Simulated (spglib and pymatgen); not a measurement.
Space group P6₃/mmc (No. 194); a = b = 8.227 Å, c = 7.918 Å, α = β = 90.00°, γ = 120.00°

```tsv
atom	site	symmetry	x	y	z
Y	6h	mm2	0.5118	0.0236	0.2500
Y	2b	-6m2	0.0000	0.0000	0.2500
Si	12k	.m.	0.1656	0.3312	0.0023
Pd	4f	3m.	0.3333	0.6667	0.0422
```

In the conventional cell, repeated periodically, the Pd atom at (0.3333, 0.6667, 0.0422) of the first cell is replaced by Sc; no atom relaxes.

Q: What space group results, and how do the sites split?

A: Trigonal, point group 3m (order 6, from 24), Pearson symbol hP24. Sites in one of the equivalent settings:

Space group P3m1 (No. 156); a = 8.227 Å, b = 8.227 Å, c = 7.918 Å, α = 90.00°, β = 90.00°, γ = 120.00°

| atom | site | symmetry | x | y | z |
|---|---|---|---|---|---|
| Y | 3d | .m. | 0.0236 | 0.5118 | 0.7500 |
| Y | 3d | .m. | 0.5118 | 0.0236 | 0.2500 |
| Y | 1a | 3m. | 0.0000 | 0.0000 | 0.7500 |
| Y | 1a | 3m. | 0.0000 | 0.0000 | 0.2500 |
| Si | 3d | .m. | 0.3312 | 0.1656 | 0.5023 |
| Si | 3d | .m. | 0.1656 | 0.3312 | 0.4977 |
| Si | 3d | .m. | 0.1656 | 0.3312 | 0.0023 |
| Si | 3d | .m. | 0.3312 | 0.1656 | 0.9977 |
| Pd | 1c | 3m. | 0.6667 | 0.3333 | 0.5422 |
| Pd | 1b | 3m. | 0.3333 | 0.6667 | 0.4578 |
| Sc | 1b | 3m. | 0.3333 | 0.6667 | 0.0422 |
| Pd | 1c | 3m. | 0.6667 | 0.3333 | 0.9578 |

The structure is the DFT-relaxed one (GGA, GGA+U or r2SCAN) of Materials Project entry mp-1207726. Worked out with spglib and pymatgen to 0.01 Å.
